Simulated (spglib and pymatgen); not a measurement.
**TbSBr: one structure**

An unreduced description of a crystal follows.

```
TbSBr
1.0
    5.66437     6.88842     6.71610
    1.13541    -6.88842    -6.71610
    7.93519     0.00000    -6.71610
Br S Tb
4 4 4
Direct
  0.44932   0.01585   0.09678
  0.95156   0.27039   0.75478
  0.20162   0.02045   0.34448
  0.19926   0.26579   0.50708
  0.37669   0.05891   0.69419
  0.89761   0.60075   0.17327
  0.02419   0.22733   0.15737
  0.50327   0.68549   0.67829
  0.76641   0.74549   0.18092
  0.70727   0.18635   0.59784
  0.63447   0.54075   0.67064
  0.69361   0.09989   0.25372
```

Task: Find the space group, the conventional cell and the occupied Wyckoff positions.

Result: Monoclinic, point group 2/m, Pearson symbol mP12; the primitive cell holds 12 atoms. Sites, in one of the equivalent choices of origin:

Space group P2₁/c (No. 14); a = 6.7998 Å, b = 6.8884 Å, c = 6.8114 Å, α = 90.00°, β = 99.60°, γ = 90.00°

```tsv
atom	site	symmetry	x	y	z
Tb	4e	1	0.3211	0.0364	0.2085
S	4e	1	0.5553	0.2605	0.0080
Br	4e	1	0.0801	0.3761	0.2949
```

The structure is the DFT-relaxed one (GGA, GGA+U or r2SCAN) of Materials Project entry mp-1208299. By spglib and pymatgen, symprec 0.01 Å.
